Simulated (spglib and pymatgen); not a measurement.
# Ce$_{5}$Ga$_{3}$: a form to analyse

```
Ce5Ga3
1.0
   -5.91008     5.91008     2.85317
    5.91008    -5.91008     2.85317
    5.91008     5.91008    -2.85317
Ce Ga
10 6
Direct
  0.75000   0.25000   0.50000
  0.25000   0.75000   0.50000
  0.27204   0.59160   0.86364
  0.72796   0.40840   0.13636
  0.59160   0.72796   0.31956
  0.40840   0.27204   0.68044
  0.22796   0.09160   0.31956
  0.77204   0.90840   0.68044
  0.90840   0.22796   0.13636
  0.09160   0.77204   0.86364
  0.25000   0.25000   0.00000
  0.75000   0.75000   0.00000
  0.84011   0.65989   0.50000
  0.15989   0.34011   0.50000
  0.65989   0.15989   0.81978
  0.34011   0.84011   0.18022
```

Task: Give the reciprocal lattice vectors (with 2π) and the volume of the Brillouin zone.

Result: rows in 1/Å:
```
0.0000  0.5316  1.1011
0.5316  0.0000  1.1011
0.5316  0.5316  0.0000
```

Zone volume 0.6222 Å⁻³.

Task: Reduce the Γ-centred 10×10×10 Monkhorst–Pack mesh by symmetry and time reversal: how many points are left?

Result: 102 of 1000.

The structure is the DFT-relaxed one (GGA, GGA+U or r2SCAN) of Materials Project entry mp-542328. Worked out with spglib and pymatgen to 0.01 Å.
